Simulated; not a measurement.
A user runs the unnamed code on a (100) slab of WS (parent structure as set up here; 8 atoms in the cell) and asks whether the run is sound. The aim is a self-consistent single point with DFT, PBE, plane waves, default PAW files.

Cell that was meant: a = 3.6739 Å, b = 5.1957 Å, c = 19.7935 Å, α = 90.00°, β = 90.00°, γ = 135.00°.

Part of the input:

Input for the unnamed code:
```yaml
    - { symbol: W, position: [0.000000, 0.000000, 0.565625] }
    - { symbol: W, position: [0.000000, 0.500000, 0.696870] }
basis:
  ecutwfc: 210.0
kpoints:
  mp_grid: { grid: [13, 13, 1] }
hamiltonian:
```

Log, with long lists cut:

```
   [... lines left out ...]
Symmetry: 16 space group operations
Space group: P4/nmm (ITA 129), of the structure as read, at distance tolerance 6.4e-5 Å
k-points: 28 of 169
Initial density: superposition of atomic densities (neutral atoms: chi_scale 0, normalization atom), corrected by the library's trained network
Initial wavefunctions: pseudopotential atomic-orbital guess
Eigensolver: davidson
Functional: x = pbe(κ = 0.804, μ = 0.2195149727645171), c = pbe(β = 0.06672455060314922)
SCF iter   1: F=—  HF=-45127.656197 eV  |F-HF|=—  |Δ(HF+E_count)|=         —  Δρ=3.00e-2  dr2=3.27e0  ethr=1.77e-3  ⟨swp⟩=6.7  Hψ=12356  notcnv=0
all-band conjugate gradients solve this SCF's bands
automatic band count: the SCF goes on with 56 bands, as 48 were too few: the levels above may hold too much charge
preconditioner: auto → LDOS
   [... lines left out ...]
SCF iter   6: F=—  HF=-45127.237314 eV  |F-HF|=—  |Δ(HF+E_count)|=   5.02e-4  S|Δr|=    0.00e0  Δρ=4.04e-5  dr2=4.65e-6  ethr=4.43e-8  ⟨swp⟩=2.9  Hψ=3007  notcnv=0  defer=58
SCF iter   7: F=—  HF=-45127.237319 eV  |F-HF|=—  |Δ(HF+E_count)|=   5.40e-6  S|Δr|=    0.00e0  Δρ=9.33e-6  dr2=3.36e-7  ethr=5.81e-9  ⟨swp⟩=2.0  Hψ=2372  notcnv=0  defer=58
SCF iter   8: F=-45127.237320 eV  HF=-45127.237320 eV  |F-HF|=6.06e-8  |Δ(HF+E_count)|=   1.46e-7  S|Δr|=    0.00e0  Δρ=2.91e-6  dr2=4.06e-8  ethr=1.25e-10  ⟨swp⟩=13.1  Hψ=7038  notcnv=0
SCF 1 converged in 8 iterations: F = -45127.237320 eV  dr2 = 4.06e-8
Stability not checked (fill_not_monotonic)
Free energy (F): -45127.237320 eV
Internal energy: -45127.181362 eV  (E = F + TS)
E sigma→0 (E₀):  -45127.218667 eV
Entropy (-TS):   -0.055957 eV (-6.995 meV/atom)
Fermi energy:    5.995822 eV
--- Forces (eV/Å), atoms counted from 1 ---
  atom   1  S      0.00000000     0.00000000    -0.69748066
  atom   2  S      0.00000000     0.00000000    -0.00483161
  atom   3  S      0.00000000     0.00000000     0.00483161
   [... lines left out ...]
  atom   8  W      0.00000000     0.00000000    -2.14456591
--- Stress (GPa, compression-positive) ---
      -10.726907       0.000000       0.000000
        0.000000     -10.726907       0.000000
        0.000000       0.000000      -7.871190
  P = ⅓ Tr σ = -9.7750 GPa (-97.750 kbar)
  The stress holds the Pulay correction. Without it, at fixed plane waves, as pw.x and ABINIT print it: P = -46.6234 GPa
```

Problem. Is this run sound? If not, what is wrong?

Solution. The run is not sound. The fault is a basis or grid far too coarse for these potentials. The error of an incomplete plane-wave basis or grid does not cancel at such settings. To fix it, restore the cutoff that the potentials need and check convergence. The run converged in 8 iterations without an error; against the sound input the free energy goes up by 1.44 eV/atom and the largest force goes from 2.519 to 2.145 eV/Å.

An input that runs soundly differs in these lines (not the only fix; some lines may just follow from the change or write a value another way):
```diff
-  ecutwfc: 210.0
+  ecutwfc: 420.0
```

With that input, the run converged in 8 iterations: free energy E − TS (on the zero of these files) -45138.7813 eV; Fermi level (on the code's own zero) 5.97 eV; pressure averaged over the cell with its vacuum -11.98 GPa; largest force (vector length) 2.519 eV/Å (DFT, PBE, plane waves, default PAW files).

On the sound input: the starting cell was generated: these elements placed on a structure prototype, without a prior relaxation; it need not be a known phase or ordering of this composition. The slab is cut from that crystal, and its faces are unrelaxed. Spin-orbit coupling is off. Spin polarisation is off. Forces in this geometry exceed 1 eV/Å.
